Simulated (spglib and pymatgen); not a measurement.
Cs2NaDyCl6: one structure

Cs2NaDyCl6: cubic, a = 10.9147 Å, b = 10.9147 Å, c = 10.9147 Å, α = 90.00°, β = 90.00°, γ = 90.00°.

Task: Give the spacings of the planes (2 -1 -1) and (213) and the angle between them.

Result: d(2 -1 -1) = 4.456 Å, d(213) = 2.917 Å, angle between normals 90.0°; both lie in the zone [-1 -4 2].

Task: Compute d for (211) and (-2 3 2) and their interplanar angle.

Result: d(211) = 4.456 Å, d(-2 3 2) = 2.647 Å, angle between normals 84.3°; both lie in the zone [-1 -6 8].

Task: Compute d for (302) and (110) and their interplanar angle.

Result: d(302) = 3.027 Å, d(110) = 7.718 Å, angle between normals 54.0°; both lie in the zone [-2 2 3].

The structure is the DFT-relaxed one (GGA, GGA+U or r2SCAN) of Materials Project entry mp-1110563. By spglib and pymatgen, symprec 0.01 Å.
